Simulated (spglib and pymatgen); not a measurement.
Space group Pmmn, origin choice 1 (No. 59); a = 4.062 Å, b = 9.454 Å, c = 3.234 Å, α = β = γ = 90.00°

```json
[
 {"atom": "Mg", "site": "2a", "symmetry": "mm2", "x": "0.0000", "y": "0.0000", "z": "0.3819"},
 {"atom": "Cu", "site": "4e", "symmetry": "m..", "x": "0.0000", "y": "0.3362", "z": "0.1625"},
 {"atom": "O", "site": "4e", "symmetry": "m..", "x": "0.5000", "y": "0.3469", "z": "0.1096"},
 {"atom": "O", "site": "2b", "symmetry": "mm2", "x": "0.5000", "y": "0.0000", "z": "0.4923"}
]
```

All Mg atoms are moved by 0.15 Å along [001], the rest is kept.

**Question.** Which space group has the crystal after this change?

**Answer.** Orthorhombic, point group mm2 (order 4, from 8), Pearson symbol oP12. Geometry alone; nothing is said of energy. Sites in one of the equivalent settings:

Space group Pmm2 (No. 25); a = 4.0619 Å, b = 9.4543 Å, c = 3.2339 Å, α = 90.00°, β = 90.00°, γ = 90.00°

```json
[
 {"atom": "Mg", "site": "1d", "symmetry": "mm2", "x": "0.5000", "y": "0.5000", "z": "0.6645"},
 {"atom": "Mg", "site": "1a", "symmetry": "mm2", "x": "0.0000", "y": "0.0000", "z": "0.4282"},
 {"atom": "Cu", "site": "2h", "symmetry": "m..", "x": "0.5000", "y": "0.1638", "z": "0.8375"},
 {"atom": "Cu", "site": "2g", "symmetry": "m..", "x": "0.0000", "y": "0.3362", "z": "0.1625"},
 {"atom": "O", "site": "2h", "symmetry": "m..", "x": "0.5000", "y": "0.3469", "z": "0.1096"},
 {"atom": "O", "site": "2g", "symmetry": "m..", "x": "0.0000", "y": "0.1531", "z": "0.8904"},
 {"atom": "O", "site": "1c", "symmetry": "mm2", "x": "0.5000", "y": "0.0000", "z": "0.4923"},
 {"atom": "O", "site": "1b", "symmetry": "mm2", "x": "0.0000", "y": "0.5000", "z": "0.5077"}
]
```

Structure: Materials Project mp-27226, relaxed with DFT. Worked out with spglib and pymatgen to 0.01 Å.
